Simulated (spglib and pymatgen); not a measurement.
Simulated powder pattern, Co Kα, λ = 1.79026 Å (kinematic, ideal powder, no thermal factors, no anomalous dispersion; the 14 strongest lines at most, above 1 %, up to 2θ = 90°):

```json
[
 {"2θ (°)": "19.14", "I/Imax (%)": "9.3"},
 {"2θ (°)": "31.16", "I/Imax (%)": "100"},
 {"2θ (°)": "32.19", "I/Imax (%)": "36"},
 {"2θ (°)": "43.08", "I/Imax (%)": "5.1"},
 {"2θ (°)": "46.17", "I/Imax (%)": "15"},
 {"2θ (°)": "54.79", "I/Imax (%)": "23"},
 {"2θ (°)": "56.75", "I/Imax (%)": "34"},
 {"2θ (°)": "64.98", "I/Imax (%)": "13"},
 {"2θ (°)": "67.35", "I/Imax (%)": "4.4"},
 {"2θ (°)": "71.55", "I/Imax (%)": "8.4"},
 {"2θ (°)": "76.07", "I/Imax (%)": "8.0"},
 {"2θ (°)": "76.62", "I/Imax (%)": "9.0"},
 {"2θ (°)": "83.37", "I/Imax (%)": "7.1"},
 {"2θ (°)": "89.48", "I/Imax (%)": "12"}
]
```

Pick the candidate that matches the pattern.
A. Rb2MoAs2O9, P-1 (No. 2), a = 7.6661 Å, b = 7.7936 Å, c = 9.2330 Å, α = 70.17°, β = 77.63°, γ = 87.99°
B. RbPr(MoO4)2, P4/nnc, origin choice 1 (No. 126), a = b = 6.4572 Å, c = 9.7516 Å, α = β = γ = 90.00°
C. RbTb(MoO4)2, C2/c (No. 15), a = 10.6481 Å, b = 10.3652 Å, c = 7.7082 Å, α = γ = 90.00°, β = 130.88°
D. RbTm(MoO4)2, C2/c (No. 15), a = 10.7706 Å, b = 10.4152 Å, c = 7.7139 Å, α = γ = 90.00°, β = 130.98°

B, RbPr(MoO4)2, P4/nnc, origin choice 1 (No. 126), a = b = 6.4572 Å, c = 9.7516 Å, α = β = γ = 90.00°

Other candidates: Rb2MoAs2O9, DFT-relaxed, Materials Project mp-555873; RbTm(MoO4)2, DFT-relaxed, Materials Project mp-1209114; RbTb(MoO4)2, DFT-relaxed, Materials Project mp-1209099.

Coordinates from mp-559424 of the Materials Project (computed, not measured). Worked out with spglib and pymatgen to 0.01 Å.
